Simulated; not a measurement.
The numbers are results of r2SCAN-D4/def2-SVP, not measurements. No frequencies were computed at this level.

Input for the program:
```yaml
crystal:
  periodic: [false, false, false]
  atoms:
    - { symbol: Zn, position_ang: [0.075658, 0.286807, 0.257212] }
    - { symbol: F, position_ang: [1.444311, -0.708985, 0.348879] }
    - { symbol: N, position_ang: [-1.549816, 0.63312, -0.471667] }
    - { symbol: H, position_ang: [-1.75747, 1.588759, -0.72084] }
    - { symbol: H, position_ang: [-2.33583, 0.30178, 0.070475] }
basis:
  gaussian: { orbitals: def2-svp }
hamiltonian:
  xc: r2scan
  dispersion: d4
relax:
  max_steps: 150
```

Output:

```
Functional definition: r2SCAN
794 factors; their error is unknown
mean field evaluation 1: about -52635.7277 eV, gradient 7.9e1 eV
mean field evaluation 2: about -52585.3643 eV, gradient 1.5e2 eV
mean field evaluation 4: about -52646.6479 eV, gradient 1.7e1 eV
mean field evaluation 8: about -52647.1949 eV, gradient 1.3e-1 eV
mean field evaluation 16: about -52647.1507 eV, gradient 2.3e-5 eV
mean field -52647.15066167 eV, -1934.7471012960 hartree, gradient 2.3e-5 eV, S^2 0.000000; 0 other end points of the search recorded, 0 dependent functions left out
reference -52647.15067910 eV, -1934.7471019364 hartree; 24, 24 occupied and 45, 45 virtual orbitals, 794 factors
relax step   1: F+E_penalty+E_count = -52647.16314378 eV  Δ(F+E_penalty+E_count) = +0.000e0 eV  max|allowed force component| = 1.344e0 eV/Å  Δτ_max = 0.0000 Å  (26 SCF iters, accepted)
these checks for a lower state are left out or cut short: starts, cluster_reference, orbital_swaps, neighbouring_geometries, increment
794 factors; their error is unknown
mean field -52647.27293365 eV, -1934.7515947084 hartree, gradient 1.1e-5 eV, S^2 0.000000; 0 other end points of the search recorded, 0 dependent functions left out
reference -52647.27295115 eV, -1934.7515953515 hartree; 24, 24 occupied and 45, 45 virtual orbitals, 794 factors
relax step   2: F+E_penalty+E_count = -52647.28531792 eV  Δ(F+E_penalty+E_count) = -1.222e-1 eV  max|allowed force component| = 5.363e-1 eV/Å  Δτ_max = 0.0925 Å  (29 SCF iters, accepted)
these checks for a lower state are left out or cut short: starts, cluster_reference, orbital_swaps, neighbouring_geometries, increment
794 factors; their error is unknown
mean field evaluation 32: about -52647.3301 eV, gradient 1.7e-5 eV
mean field -52647.33006740 eV, -1934.7536943348 hartree, gradient 1.7e-5 eV, S^2 0.000000; 0 other end points of the search recorded, 0 dependent functions left out
reference -52647.33008507 eV, -1934.7536949844 hartree; 24, 24 occupied and 45, 45 virtual orbitals, 794 factors
relax step   3: F+E_penalty+E_count = -52647.34232459 eV  Δ(F+E_penalty+E_count) = -5.701e-2 eV  max|allowed force component| = 8.746e-1 eV/Å  Δτ_max = 0.1985 Å  (34 SCF iters, accepted)
these checks for a lower state are left out or cut short: starts, cluster_reference, orbital_swaps, neighbouring_geometries, increment
794 factors; their error is unknown
mean field -52647.33166237 eV, -1934.7537529492 hartree, gradient 5.7e-6 eV, S^2 0.000000; 0 other end points of the search recorded, 0 dependent functions left out
reference -52647.33168043 eV, -1934.7537536128 hartree; 24, 24 occupied and 45, 45 virtual orbitals, 794 factors
relax step   4: F+E_penalty+E_count = -52647.34400902 eV  Δ(F+E_penalty+E_count) = -1.684e-3 eV  max|allowed force component| = 9.401e-1 eV/Å  Δτ_max = 0.0917 Å  (29 SCF iters, accepted)
these checks for a lower state are left out or cut short: starts, cluster_reference, orbital_swaps, neighbouring_geometries, increment
794 factors; their error is unknown
mean field -52647.35207868 eV, -1934.7545032347 hartree, gradient 1.1e-5 eV, S^2 0.000000; 0 other end points of the search recorded, 0 dependent functions left out
reference -52647.35209644 eV, -1934.7545038871 hartree; 24, 24 occupied and 45, 45 virtual orbitals, 794 factors
relax step   5: F+E_penalty+E_count = -52647.36439479 eV  Δ(F+E_penalty+E_count) = -2.039e-2 eV  max|allowed force component| = 3.189e-1 eV/Å  Δτ_max = 0.0763 Å  (29 SCF iters, accepted)
these checks for a lower state are left out or cut short: starts, cluster_reference, orbital_swaps, neighbouring_geometries, increment
794 factors; their error is unknown
mean field -52647.35248191 eV, -1934.7545180529 hartree, gradient 1.7e-5 eV, S^2 0.000000; 0 other end points of the search recorded, 0 dependent functions left out
reference -52647.35249964 eV, -1934.7545187046 hartree; 24, 24 occupied and 45, 45 virtual orbitals, 794 factors
relax step   6: F+E_penalty+E_count = -52647.36480321 eV  Δ(F+E_penalty+E_count) = -4.084e-4 eV  max|allowed force component| = 5.155e-1 eV/Å  Δτ_max = 0.0207 Å  (30 SCF iters, accepted)
these checks for a lower state are left out or cut short: starts, cluster_reference, orbital_swaps, neighbouring_geometries, increment
794 factors; their error is unknown
mean field -52647.35613193 eV, -1934.7546521888 hartree, gradient 1.7e-5 eV, S^2 0.000000; 0 other end points of the search recorded, 0 dependent functions left out
reference -52647.35614968 eV, -1934.7546528410 hartree; 24, 24 occupied and 45, 45 virtual orbitals, 794 factors
relax step   7: F+E_penalty+E_count = -52647.36846823 eV  Δ(F+E_penalty+E_count) = -3.665e-3 eV  max|allowed force component| = 4.760e-2 eV/Å  Δτ_max = 0.0114 Å  (29 SCF iters, accepted)
these checks for a lower state are left out or cut short: starts, cluster_reference, orbital_swaps, neighbouring_geometries, increment
794 factors; their error is unknown
mean field evaluation 64: about -52647.3562 eV, gradient 3.4e-4 eV
mean field -52647.35617318 eV, -1934.7546537046 hartree, gradient 1.1e-5 eV, S^2 0.000000; 0 other end points of the search recorded, 0 dependent functions left out
reference -52647.35619093 eV, -1934.7546543569 hartree; 24, 24 occupied and 45, 45 virtual orbitals, 794 factors
relax step   8: F+E_penalty+E_count = -52647.36850693 eV  Δ(F+E_penalty+E_count) = -3.869e-5 eV  max|allowed force component| = 1.126e-2 eV/Å  Δτ_max = 0.0026 Å  (23 SCF iters, accepted)
these checks for a lower state are left out or cut short: starts, cluster_reference, orbital_swaps, neighbouring_geometries, increment
794 factors; their error is unknown
mean field -52647.35617889 eV, -1934.7546539145 hartree, gradient 1.6e-5 eV, S^2 0.000000; 0 other end points of the search recorded, 0 dependent functions left out
reference -52647.35619664 eV, -1934.7546545668 hartree; 24, 24 occupied and 45, 45 virtual orbitals, 794 factors
relax step   9: F+E_penalty+E_count = -52647.36851343 eV  Δ(F+E_penalty+E_count) = -6.507e-6 eV  max|allowed force component| = 4.733e-4 eV/Å  Δτ_max = 0.0009 Å  (21 SCF iters, accepted)
794 factors; their error is unknown
mean field -52647.35617889 eV, -1934.7546539145 hartree, gradient 1.6e-5 eV, S^2 0.000000; 1 other end points of the search recorded, 0 dependent functions left out
reference -52647.35619664 eV, -1934.7546545668 hartree; 24, 24 occupied and 45, 45 virtual orbitals, 794 factors
Total energy: -52647.36853118 eV, -1934.7551078529 hartree
Atom 0 at     0.002757     0.058482     0.068213 Å, force    -0.000442     0.000102    -0.000164 eV/Å
Atom 1 at     1.564140    -0.581565     0.463857 Å, force     0.000431    -0.000013     0.000089 eV/Å
Atom 2 at    -1.612948     0.623856    -0.501721 Å, force    -0.000239     0.000138     0.000014 eV/Å
Atom 3 at    -1.684387     1.630818    -0.652170 Å, force     0.000238    -0.000473     0.000235 eV/Å
Atom 4 at    -2.392709     0.369891     0.105880 Å, force     0.000011     0.000246    -0.000174 eV/Å
Dipole moment:    -0.432879     0.308574     0.108358 e Å
```

Cost: about 21 core-seconds (a rough figure).
